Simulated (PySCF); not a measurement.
Gas-phase reaction: 2 Al(CH3)2Cl + 2 C3H4 (propyne) ⇌ AlH(CH3)2 + AlHCl2 + 2 C4H6 (butadiene)

Computed with PySCF and rigid-rotor harmonic-oscillator thermochemistry at 1 bar. † marks an energy on the PBE0/def2-TZVP geometry and frequencies; other levels use their own. 6-31G* has spherical d functions here. All species are closed-shell singlets. B3LYP is the form with VWN-RPA correlation. Methyl groups turn as free rotors in Al(CH3)2Cl, AlH(CH3)2. Al(CH3)2Cl, AlH(CH3)2, AlHCl2: computed as isolated molecules; such fragments, hydroxides, amides, oligomers or adducts are transient or little studied in the gas. The harmonic model lacks anharmonicity and excited electronic states, which grow with temperature; levels with a mode under 35 cm⁻¹ are left out. Internal rotation in C4H6 (butadiene) is treated as a harmonic vibration of one conformer, which makes the entropy rough.

ΔH° and ΔS° at 298 K: B3LYP/6-31G* -29 kJ, -33 J/K; HF/def2-TZVP† -19 kJ, -31 J/K; PBE0/def2-TZVP -10 kJ, -31 J/K.

With the heat capacities included, give log10 K (1 bar) at 500, 800, 1400, 2000, 2500 K from B3LYP/6-31G*, HF/def2-TZVP†, PBE0/def2-TZVP.


```json
[
 {"T (K)": "500", "B3LYP/6-31G*": "1.3", "HF/def2-TZVP†": "0.3", "PBE0/def2-TZVP": "-0.6"},
 {"T (K)": "800", "B3LYP/6-31G*": "0.0", "HF/def2-TZVP†": "-0.5", "PBE0/def2-TZVP": "-1.1"},
 {"T (K)": "1400", "B3LYP/6-31G*": "-0.7", "HF/def2-TZVP†": "-1.0", "PBE0/def2-TZVP": "-1.4"},
 {"T (K)": "2000", "B3LYP/6-31G*": "-0.9", "HF/def2-TZVP†": "-1.2", "PBE0/def2-TZVP": "-1.4"},
 {"T (K)": "2500", "B3LYP/6-31G*": "-1.0", "HF/def2-TZVP†": "-1.2", "PBE0/def2-TZVP": "-1.4"}
]
```
